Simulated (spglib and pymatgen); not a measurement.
Space group Pm-3m (No. 221); a = 4.659 Å, b = 4.659 Å, c = 4.659 Å, α = 90.00°, β = 90.00°, γ = 90.00°

```
atom  site  symmetry       x       y       z
----  ----  --------  ------  ------  ------
Zr      3d    4/mm.m  0.0000  0.0000  0.5000
Zr      1b      m-3m  0.5000  0.5000  0.5000
B       1a      m-3m  0.0000  0.0000  0.0000
N       3c    4/mm.m  0.0000  0.5000  0.5000
```

All Zr atoms are moved by 0.15 Å along [110], the rest is kept.

Which space group has the crystal after this change?

Orthorhombic, point group mm2 (order 4, from 48), Pearson symbol oS16. (No energy is implied.) Sites in one of the equivalent settings:

Space group Amm2 (No. 38); a = 4.659 Å, b = c = 6.588 Å, α = β = γ = 90.00°

```csv
atom,site,symmetry,x,y,z
Zr,4d,m..,0.0000,0.2500,0.2728
Zr,2b,mm2,0.5000,0.5000,0.5228
Zr,2b,mm2,0.5000,0.5000,0.0228
B,2a,mm2,0.0000,0.0000,0.0000
N,4e,m..,0.5000,0.2500,0.2500
N,2a,mm2,0.0000,0.0000,0.5000
```

The structure is the DFT-relaxed one (GGA, GGA+U or r2SCAN) of Materials Project entry mp-1246929. Worked out with spglib and pymatgen to 0.01 Å.
